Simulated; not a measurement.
Output of an unnamed-code run (abridged):

```
WARN output.stress: scf.convergence.dr2_threshold = 1e-7 eV (the SCF's general default) is looser than the 1.2e-9 eV advised for a printed stress (1e-10 eV for …
WARN output.stress: scf.exx.energy_threshold = 1e-6 eV is looser than the 1.2e-7 eV advised for a stress under a hybrid functional (1e-8 eV for each atom of …
WARN dft: RAYON_NUM_THREADS=1 ignored (pool sized by the plan → 1); use --threads N
Pseudopotentials: kind: paw
Pseudopotential: Li, paw, valence charge 3
Pseudopotential: Ni, paw, valence charge 18
Pseudopotential: O, paw, valence charge 6
Crystal: 12 atoms, lattice volume = 94.060 Å³
Basis set: ecut = 420 eV, 1839 PW (Γ), exchange–correlation on 72×72×72 points (8 copies of the dense FFT grid, shifted against one another)
Bands: 54, of which v1, the nominal top of the filled ones, is band 42 counted from 1 (41 counted from 0)
Symmetry: 1 space group operations
Space group: P1 (ITA 1), of the structure as read, at distance tolerance 4.5e-5 Å
k-points: 24 of 48 (time reversal used)
PAW frozen core: Ni, regenerated for the run's functional, and the local potential with it
PAW frozen core: O, regenerated for the run's functional, and the local potential with it
Initial density: superposition of atomic densities (neutral atoms: chi_scale 0, normalization atom), corrected by the library's trained network
Initial wavefunctions: pseudopotential atomic-orbital guess
Eigensolver: davidson
Functional: x = pbe(κ = 0.804, μ = 0.2195149727645171), c = pbe(β = 0.06672455060314922), warm-up for x = pbe(κ = 0.804, μ = 0.2195149727645171) + 0.25 (exact − pbe) at short range (hse, ω = 0.20786987370883472 Å⁻¹), c = pbe(β = [...]
   [... inner SCF lines left out ...]
SCF 1 stopped early in 4 iterations: F = -15905.073530 eV  dr2 = 4.52e-5
Functional: x = pbe(κ = 0.804, μ = 0.2195149727645171) + 0.25 (exact − pbe) at short range (hse, ω = 0.20786987370883472 Å⁻¹), c = pbe(β = 0.06672455060314922); HSE06 as pw.x's `hse` composes it (authors' and Libxc's form: `xc: wpbeh`)
Exchange kernel: α = 0.2500, screened, ω = 0.2079 Å⁻¹, Wigner–Seitz truncation, v(0) = 1037.3521 eV·Å³, q-mesh 4×4×3, nearest image of the exchange supercell L = 14.79 Å, pair-density grid 24×24×24, without the augmentation charges, whose exchange [...]
SCF 2 stopped early in 8 iterations: F = -15900.045210 eV  dr2 = 3.28e-5
hybrid outer 1: dexx = +1.414e-1 eV, tail = 4.96e-4 eV
Exchange kernel: α = 0.2500, screened, ω = 0.2079 Å⁻¹, Wigner–Seitz truncation, v(0) = 1037.3521 eV·Å³, q-mesh 4×4×3, nearest image of the exchange supercell L = 14.79 Å, pair-density grid 24×24×24, without the augmentation charges, whose exchange [...]
SCF 3 converged in 11 iterations: F = -15900.044445 eV  dr2 = 5.86e-9
hybrid outer 2: dexx = +1.164e-5 eV, tail = 4.12e-7 eV, Δε = 9.53e-3 eV (about 3.93e-4 eV left of the loop's levels), ΔF = 2.46e-2 eV/Å (tail 4.30e-3)
Exchange kernel: α = 0.2500, screened, ω = 0.2079 Å⁻¹, Wigner–Seitz truncation, v(0) = 1037.3521 eV·Å³, q-mesh 4×4×3, nearest image of the exchange supercell L = 14.79 Å, pair-density grid 24×24×24, without the augmentation charges, whose exchange [...]
SCF 4 converged in 4 iterations: F = -15900.044446 eV  dr2 = 2.14e-9
hybrid outer 3: dexx = +1.485e-8 eV, tail = 4.92e-9 eV, Δε = 3.50e-4 eV (about 7.31e-5 eV left of the loop's levels), ΔF = 3.95e-4 eV/Å (tail 1.99e-4)
hybrid SCF converged: 3 outer / 23 inner (+4 warm-up), last move |dexx| = 1.49e-8 eV, tail = 4.92e-9 eV
Stability not checked (fock_operator)
Free energy (F): -15900.044446 eV
Frozen-core exchange: fock
Harris-Foulkes:  -15900.044446 eV  (|F-HF|=1.85e-9)
Internal energy: -15900.044446 eV  (E = F + TS)
E sigma→0 (E₀):  -15900.044446 eV
Fermi energy:    7.845523 eV
--- Per-component energies (eV) ---
  E_band       = -1453.613234
  E_kinetic    = 1703.650113
  E_local      = -12310.161273  (includes V_loc(G=0)·N_el)
  E_nonlocal   = 1398.483502
  E_hartree    = 5051.573029
  E_xc         = -530.975041
  E_vxc        = -673.992289  (∫ρ·V_xc dr)
  E_exx        = -352.614703  (= α·E_x^exact, valence–valence)
  E_paw        = -4040.580673  (= ΣΔE_a)
  E_vpaw       = -969.526918  (= ΣTr[D̂ρ^β])
  E_aug_tail   = 0.015467  (compensation charges beyond the density's cutoff)
  E_ewald      = -6818.842373
  E_core_change = -0.592498  (= ΣΔE_core)
  E_smearing   = -0.000000  (= −TS)
  E_closure    = 0.000005  (closes the sum)
  Σ components = -15900.044446   (vs F -15900.044446, Δ=-1.82e-12)
--- Forces (eV/Å), atoms counted from 1 ---
  atom   1  Li     0.36885948    -0.01204604    -0.04019693
  atom   2  Li     0.01104403     0.15928447    -0.16583980
  atom   3  Li    -0.47064404    -0.05896926     0.09827594
  atom   4  Li     0.07634560     0.42137824     0.28272389
  atom   5  Ni    -2.32758580    -1.31967960     1.69727182
  atom   6  Ni     0.86069451    -1.01420279    -2.51904377
  atom   7  O      0.12262474     0.97146262    -0.30760688
  atom   8  O      0.57897703    -0.52286687    -0.11017257
  atom   9  O     -0.31124805     1.07588793     1.40909603
  atom  10  O      0.56528844     0.36517603    -0.53270992
  atom  11  O      0.86788341    -0.11149992     0.30799665
  atom  12  O     -0.34223937     0.04606400    -0.11974753
  max |Σ_I F_I| component: 4.69e-5 eV/Å
--- Stress (GPa, compression-positive) ---
       -1.755897       0.075566      -0.686816
        0.075564      -3.482197       0.420648
       -0.686828       0.420647      -1.742216
  P = ⅓ Tr σ = -2.3268 GPa (-23.268 kbar)
  The stress holds the Pulay correction. Without it, at fixed plane waves, as pw.x and ABINIT print it: P = -2.9942 GPa
--- Band table (eV; the first three rows and the last of 24) ---
  k-point 0: bands = ["-103.5777", "-103.5630", "-62.3162", "-62.2864", "-62.2708", "-62.2533", "-62.2169", "-62.1874", "-38.8634", "-38.8205", "-38.7497", "-37.9499", "-13.3666", "-12.1262", "-11.8780", "-11.7973", "-11.5880", "-11.3355", "0.4593", [...]
  k-point 1: bands = ["-103.5777", "-103.5630", "-62.3162", "-62.2864", "-62.2708", "-62.2533", "-62.2169", "-62.1874", "-38.8633", "-38.8205", "-38.7496", "-37.9500", "-13.2871", "-12.1951", "-11.8833", "-11.7972", "-11.5964", "-11.3616", "0.4447", [...]
  k-point 2: bands = ["-103.5777", "-103.5630", "-62.3163", "-62.2864", "-62.2708", "-62.2533", "-62.2170", "-62.1874", "-38.8636", "-38.8205", "-38.7497", "-37.9498", "-13.4247", "-12.0796", "-11.8366", "-11.7200", "-11.6272", "-11.3681", "0.3045", [...]
  k-point 23: bands = ["-103.5776", "-103.5631", "-62.3136", "-62.2900", "-62.2708", "-62.2523", "-62.2167", "-62.1877", "-38.8590", "-38.8236", "-38.7511", "-37.9497", "-13.1987", "-12.3075", "-11.8746", "-11.7732", "-11.6239", "-11.3434", [...]
```

The structure:

```xyz
12
Lattice="2.4172 -4.1832 0.0000 2.4172 4.1832 0.0000 -1.6312 0.0000 4.6512" Properties=species:S:1:pos:R:3 pbc="T T T"
Li     1.5177     1.3657     2.3598
Li     1.5864    -1.4175     2.3723
Li    -0.7272     0.0258     2.3265
Li     2.4212    -0.0462    -0.0380
Ni     2.4699     2.8319    -0.0712
Ni     2.3931    -2.7542     0.0785
O      3.2601     1.4688     1.0243
O     -0.0692    -1.4476     3.6375
O     -0.0595     1.4550     3.5434
O      3.2805    -1.5183     1.0641
O      2.4669     0.0337     3.6135
O      0.7085     0.0028     1.0198
```

**Question.** What input produced this log?

**Answer.** Other spellings and defaults could give the same log, and not every line can be read from it. The input that was run (DFT, HSE06, plane waves, default PAW files made with PBE):

Input for the unnamed code:
```yaml
crystal:
  lattice:
    - [2.41716000, -4.18318500, 0.00000000]
    - [2.41716000, 4.18318500, 0.00000000]
    - [-1.63116700, 0.00000000, 4.65116600]
  atoms:
    - { symbol: Li, position_ang: [1.51769366, 1.36570532, 2.35981093] }
    - { symbol: Li, position_ang: [1.58643391, -1.41745550, 2.37229001] }
    - { symbol: Li, position_ang: [-0.72722800, 0.02578097, 2.32647602] }
    - { symbol: Li, position_ang: [2.42123943, -0.04616145, -0.03800933] }
    - { symbol: Ni, position_ang: [2.46991437, 2.83187402, -0.07120470] }
    - { symbol: Ni, position_ang: [2.39305929, -2.75419645, 0.07846052] }
    - { symbol: O, position_ang: [3.26014878, 1.46880410, 1.02427047] }
    - { symbol: O, position_ang: [-0.06915067, -1.44755352, 3.63748623] }
    - { symbol: O, position_ang: [-0.05953644, 1.45497031, 3.54336058] }
    - { symbol: O, position_ang: [3.28046537, -1.51827026, 1.06407980] }
    - { symbol: O, position_ang: [2.46693635, 0.03374994, 3.61347226] }
    - { symbol: O, position_ang: [0.70853246, 0.00275254, 1.01975419] }
basis:
  ecutwfc: 420.0
kpoints:
  mp_grid: { grid: [4, 4, 3], shift: [0.5, 0.5, 0.5] }
hamiltonian:
  xc: hse06
  pseudopotentials: { kind: paw }
scf:
  occupations: { method: gaussian, width: 0.01 }
output:
  forces: true
  eigenvalues: true
  stress: true
```

The starting cell comes from a database of computed structures (which also holds hypothetical and non-ambient phases and stackings), without a prior relaxation at this level. Its atoms were displaced at random from the sites of space group no. 12. Forces in this geometry exceed 1 eV/Å. The unnamed code's pressure includes its estimate of the finite-basis (Pulay) stress. Without the estimate this run gives -2.99 GPa. The shifted mesh does not hold Γ, so a gap read on it misses any band edge there.

The unnamed code is a quantum-chemistry and plane-wave program.
